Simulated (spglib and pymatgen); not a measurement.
Tm(FeGe)6 in Immm

Space group Immm (No. 71); a = 5.132 Å, b = 8.108 Å, c = 26.547 Å, α = β = γ = 90.00°

| atom | site | symmetry | x | y | z |
|---|---|---|---|---|---|
| Tm | 4j | mm2 | 0.5000 | 0.0000 | 0.1678 |
| Tm | 2a | mmm | 0.0000 | 0.0000 | 0.0000 |
| Fe | 4h | m2m | 0.0000 | 0.2502 | 0.5000 |
| Fe | 8k | -1 | 0.2500 | 0.2500 | 0.2500 |
| Fe | 8l | m.. | 0.0000 | 0.2499 | 0.1665 |
| Fe | 16o | 1 | 0.2499 | 0.2498 | 0.0834 |
| Ge | 4j | mm2 | 0.5000 | 0.0000 | 0.0554 |
| Ge | 4i | mm2 | 0.0000 | 0.0000 | 0.4447 |
| Ge | 4i | mm2 | 0.0000 | 0.0000 | 0.1122 |
| Ge | 4j | mm2 | 0.0000 | 0.5000 | 0.1105 |
| Ge | 4i | mm2 | 0.0000 | 0.0000 | 0.2232 |
| Ge | 4j | mm2 | 0.0000 | 0.5000 | 0.2204 |
| Ge | 4g | m2m | 0.0000 | 0.3457 | 0.0000 |
| Ge | 8l | m.. | 0.0000 | 0.1535 | 0.3336 |

Question: Do the factor-group analysis of the Γ-point phonons.

Answer: Point group mmm, 39 atoms in the primitive cell, 117 modes. Γ = 16Ag + 7B1g + 12B2g + 16B3g + 8Au + 20B1u + 20B2u + 18B3u. Acoustic: B1u + B2u + B3u. IR active: 19B1u + 19B2u + 17B3u. Raman active: 16Ag + 7B1g + 12B2g + 16B3g. Silent: 8Au. (Labels as in phonopy's character tables, standard setting.)

Question: State what symmetry allows for the dielectric, piezoelectric and elastic tensors.

Answer: 
```
Quantity                                                                               Result
------------------------  -------------------------------------------------------------------
Point group                                                                               mmm
Centre of inversion                                                                       yes
Chiral (Sohncke) group                                                                     no
Spontaneous polarisation                                                            forbidden
Dielectric tensor                                       3 independent; non-zero ε11, ε22, ε33
Piezoelectric tensor                                                                 all zero
Elastic tensor            9 independent; non-zero C11, C12, C13, C22, C23, C33, C44, C55, C66
```

(Cartesian frame: a along x, b in the xy plane; Voigt indices.)

Structure: Materials Project mp-1197758, relaxed with DFT. (spglib and pymatgen; tolerance 0.01 Å.)
